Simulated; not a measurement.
Bond stretch in GeH, doublet.

Levels of theory: ROHF/aug-cc-pVTZ; UHF/aug-cc-pVTZ; UMP2 = MP2 on UHF/aug-cc-pVTZ, cores with 3d frozen; UCCSD = CCSD on UHF/aug-cc-pVTZ, cores with 3d frozen; UCCSD(T) = unnamed code with CCSD(T) on UHF/aug-cc-pVTZ, cores with 3d frozen; CASSCF(5,5)/aug-cc-pVTZ; MRCISD+Q = unnamed code with FIC MRCISD+Q on CASSCF(5,5)/aug-cc-pVTZ, cores with 3d frozen; NEVPT2 = unnamed code with SC NEVPT2 on CASSCF(5,5)/aug-cc-pVTZ, cores with 3d frozen; NEVPT4(SD) = FIC NEVPT4(SD) on CASSCF(5,5)/aug-cc-pVTZ, cores with 3d frozen; UCCSDT = CCSDT on UHF/aug-cc-pVTZ, cores with 3d frozen; UCCSDT(Q) = CCSDT(Q) on UHF/aug-cc-pVTZ, cores with 3d frozen run with an electronic-structure code; UKS-BLYP = unnamed code with unrestricted BLYP/aug-cc-pVTZ; UKS-PBE = unrestricted PBE/aug-cc-pVTZ; FCI = unnamed code with full CI/aug-cc-pVTZ, cores with 3d frozen.

All curves are set to zero at 1.62 Å and compared with full CI in the same basis at 1.62, 1.71, 1.78, 1.91, 2.05, 2.19, 2.42, 2.65, 3.00, 3.31, 3.78, 4.39, 5.14 Å.

Which method stays most parallel to full CI over these points, and which least?

UCCSDT(Q) has the smallest spread and UHF the largest. In order (eV): UCCSDT(Q) 0.0138, MRCISD+Q 0.0163, UCCSDT 0.0227, NEVPT4(SD) 0.0510, UKS-PBE 0.0851, UCCSD(T) 0.0992, UCCSD 0.1492, NEVPT2 0.1658, UKS-BLYP 0.1954, CASSCF(5,5) 0.3603, UMP2 0.5931, ROHF 0.8760, UHF 1.0794.

Errors against full CI at some of the points (eV):

```json
[
 {"method": "UCCSDT(Q)", "2.05 Å": "0.000", "2.42 Å": "0.002", "3.31 Å": "-0.001", "3.78 Å": "-0.001", "5.14 Å": "-0.011"},
 {"method": "MRCISD+Q", "2.05 Å": "0.002", "2.42 Å": "0.001", "3.31 Å": "-0.007", "3.78 Å": "-0.011", "5.14 Å": "-0.014"},
 {"method": "UCCSDT", "2.05 Å": "0.001", "2.42 Å": "0.006", "3.31 Å": "0.007", "3.78 Å": "0.002", "5.14 Å": "-0.012"},
 {"method": "NEVPT4(SD)", "2.05 Å": "-0.007", "2.42 Å": "-0.014", "3.31 Å": "-0.037", "3.78 Å": "-0.045", "5.14 Å": "-0.051"},
 {"method": "UKS-PBE", "2.05 Å": "-0.053", "2.42 Å": "-0.042", "3.31 Å": "0.019", "3.78 Å": "0.016", "5.14 Å": "0.002"},
 {"method": "UCCSD(T)", "2.05 Å": "0.006", "2.42 Å": "0.036", "3.31 Å": "0.060", "3.78 Å": "0.015", "5.14 Å": "-0.015"},
 {"method": "UCCSD", "2.05 Å": "0.023", "2.42 Å": "0.083", "3.31 Å": "0.056", "3.78 Å": "-0.002", "5.14 Å": "-0.035"},
 {"method": "NEVPT2", "2.05 Å": "-0.036", "2.42 Å": "-0.065", "3.31 Å": "-0.131", "3.78 Å": "-0.152", "5.14 Å": "-0.166"},
 {"method": "UKS-BLYP", "2.05 Å": "-0.082", "2.42 Å": "-0.103", "3.31 Å": "-0.027", "3.78 Å": "0.021", "5.14 Å": "0.092"},
 {"method": "CASSCF(5,5)", "2.05 Å": "-0.075", "2.42 Å": "-0.146", "3.31 Å": "-0.296", "3.78 Å": "-0.336", "5.14 Å": "-0.360"},
 {"method": "UMP2", "2.05 Å": "0.107", "2.42 Å": "0.395", "3.31 Å": "-0.054", "3.78 Å": "-0.155", "5.14 Å": "-0.198"},
 {"method": "ROHF", "2.05 Å": "0.152", "2.42 Å": "0.362", "3.31 Å": "0.810", "3.78 Å": "0.654", "5.14 Å": "0.583"},
 {"method": "UHF", "2.05 Å": "0.146", "2.42 Å": "0.029", "3.31 Å": "-0.723", "3.78 Å": "-0.852", "5.14 Å": "-0.912"}
]
```

The unrestricted determinant behind UHF, UMP2, UCCSD, UCCSD(T), UCCSDT, UCCSDT(Q) is spin-contaminated at 1.09, 2.19 to 5.14 Å (<S²> up to 1.8, against 0.75 for a pure doublet). The unrestricted determinant behind UKS-BLYP is spin-contaminated at 3.00 to 5.14 Å (<S²> up to 1.7, against 0.75 for a pure doublet). The unrestricted determinant behind UKS-PBE is spin-contaminated at 3.00 to 5.14 Å (<S²> up to 1.8, against 0.75 for a pure doublet).
